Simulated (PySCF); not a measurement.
Gas-phase reaction: 3 Al₂H₆ + C₃H₃ (propargyl) + 3 C₃H₇ (n-propyl) = 6 AlH(CH₃)₂

Energies from PySCF, thermal terms from the rigid-rotor harmonic-oscillator model, ideal gas at 1 bar. † marks an energy on the PBE0/def2-TZVP geometry and frequencies; other levels use their own. Open shells (unrestricted): C₃H₃ (propargyl) (multiplicity 2), C₃H₇ (n-propyl) (multiplicity 2); the rest are closed-shell singlets. No R ln 2 is added for the mirror-image form of C₃H₇ (n-propyl). Methyl groups turn as free rotors in AlH(CH₃)₂. Al₂H₆, AlH(CH₃)₂: computed as isolated molecules; such fragments, hydroxides, amides, oligomers or adducts are transient or little studied in the gas. The harmonic model lacks anharmonicity and excited electronic states, which grow with temperature; levels with a mode under 35 cm⁻¹ are left out. Internal rotation in C₃H₇ (n-propyl) is treated as a harmonic vibration of one conformer, which makes the entropy rough.

ΔH° and ΔS° at 298 K: BLYP/def2-TZVP† -918 kJ, -78 J/K; PBE0/def2-QZVP† -959 kJ, -78 J/K; PBE0/def2-TZVP -946 kJ, -78 J/K; LDA/def2-TZVP† -1026 kJ, -78 J/K.

**Question.** With the heat capacities included, give log10 K (1 bar) at 500, 600, 800, 1400, 1800 K from BLYP/def2-TZVP†, PBE0/def2-QZVP†, PBE0/def2-TZVP, LDA/def2-TZVP†.

**Answer.** 
| T (K) | BLYP/def2-TZVP† | PBE0/def2-QZVP† | PBE0/def2-TZVP | LDA/def2-TZVP† |
|---|---|---|---|---|
| 500 | 91.8 | 96.0 | 94.6 | 103.0 |
| 600 | 75.7 | 79.2 | 78.1 | 85.0 |
| 800 | 55.4 | 58.0 | 57.2 | 62.4 |
| 1400 | 28.8 | 30.3 | 29.8 | 32.8 |
| 1800 | 20.6 | 21.8 | 21.4 | 23.7 |
